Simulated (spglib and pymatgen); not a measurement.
Simulated powder pattern, Cu Kα, λ = 1.54184 Å (kinematic, ideal powder, no thermal factors, no anomalous dispersion; the 14 strongest lines at most, above 1 %, up to 2θ = 90°):

```tsv
2θ (°)	I/Imax (%)
13.81	37
24.03	100
31.18	52
34.25	45
37.09	30
39.75	32
42.28	30
51.37	40
55.49	23
59.42	17
63.20	24
73.89	16
84.02	14
87.34	16
```

Q: Which structure gives this pattern?
(A) Cr2HgS4, Fd-3m, origin choice 1 (No. 227), a = b = c = 10.3005 Å, α = β = γ = 90.00°
(B) Hg3(SCl)2, I2₁3 (No. 199), a = b = c = 9.0700 Å, α = β = γ = 90.00°
(C) Al2HgS4, Fd-3m, origin choice 1 (No. 227), a = b = c = 10.3174 Å, α = β = γ = 90.00°
(D) Sm2SCl4, C2/c (No. 15), a = 15.2445 Å, b = 6.4262 Å, c = 7.0357 Å, α = γ = 90.00°, β = 98.03°

A: B, Hg3(SCl)2, I2₁3 (No. 199), a = b = c = 9.0700 Å, α = β = γ = 90.00°

Other candidates: Cr2HgS4, DFT-relaxed, Materials Project mp-15973; Al2HgS4, DFT-relaxed, Materials Project mp-1104053; Sm2SCl4, DFT-relaxed, Materials Project mp-29880.

Coordinates from mp-23418 of the Materials Project (computed, not measured). (spglib and pymatgen; tolerance 0.01 Å.)
